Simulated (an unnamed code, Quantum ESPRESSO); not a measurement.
An unnamed-code input for a self-consistent single point of YCl3 (P1, 8 atoms in the cell) (DFT, LDA (PW92), plane waves, PAW files made with PBE):

Input for the unnamed code:
```yaml
# YCl3
crystal:
  lattice:
    - [3.458530, -5.982360, 0.000000]
    - [3.458530, 5.982360, 0.000000]
    - [-2.276920, 0.000000, 6.176276]
  atoms:
    - { symbol: Y, position: [0.167753, 0.832318, 0.015499] }
    - { symbol: Y, position: [0.828221, 0.161835, 0.001392] }
    - { symbol: Cl, position: [0.951782, 0.587924, 0.235126] }
    - { symbol: Cl, position: [0.061937, 0.416465, 0.771865] }
    - { symbol: Cl, position: [0.415578, 0.060175, 0.762115] }
    - { symbol: Cl, position: [0.578284, 0.946111, 0.247748] }
    - { symbol: Cl, position: [0.793121, 0.782194, 0.736697] }
    - { symbol: Cl, position: [0.203324, 0.212978, 0.229558] }
kpoints:
  mp_grid: { grid: [3, 3, 3] }
hamiltonian:
  xc: lda
  pseudopotentials: { paw: { folder: ./paw }, kind: paw }
scf:
  occupations: { method: fermi_dirac, width: 0.0015 Ry }
output:
  forces: true
  eigenvalues: true
  stress: true
```

Problem. Write the same calculation as an input for Quantum ESPRESSO.

Solution. One input that does it (others would too):

```fortran
&control
    calculation = 'scf'
    prefix = 'scf'
    outdir = './out'
    pseudo_dir = './'
    tprnfor = .true.
    tstress = .true.
/
&system
    ibrav = 0
    nat = 8
    ntyp = 2
    ecutwfc = 40
    ecutrho = 320
    occupations = 'smearing'
    smearing = 'fd'
    degauss = 0.00147
/
&electrons
    conv_thr = 1.0e-11
    mixing_beta = 0.5
/
ATOMIC_SPECIES
Y     88.9058  y_lda_v1.4.uspp.F.UPF
Cl    35.4500  cl_lda_v1.4.uspp.F.UPF
ATOMIC_POSITIONS crystal
Y     0.16775300    0.83231800    0.01549900
Y     0.82822100    0.16183500    0.00139200
Cl    0.95178200    0.58792400    0.23512600
Cl    0.06193700    0.41646500    0.77186500
Cl    0.41557800    0.06017500    0.76211500
Cl    0.57828400    0.94611100    0.24774800
Cl    0.79312100    0.78219400    0.73669700
Cl    0.20332400    0.21297800    0.22955800
K_POINTS automatic
3 3 3  0 0 0
CELL_PARAMETERS angstrom
   3.45853000    -5.98236000     0.00000000
   3.45853000     5.98236000     0.00000000
  -2.27692000     0.00000000     6.17627600
```

Basis, cutoffs, solver keys and any potentials are the target program's own. This input uses DFT, LDA (PZ), plane waves, GBRV 1.5 ultrasoft (LDA) pseudopotentials. LDA parametrisations can differ slightly between programs. The width in Ry is rounded to four decimals.

The starting cell comes from a database of computed structures (which also holds hypothetical and non-ambient phases and stackings), without a prior relaxation at this level. Its atoms were displaced at random from the sites of space group no. 12.
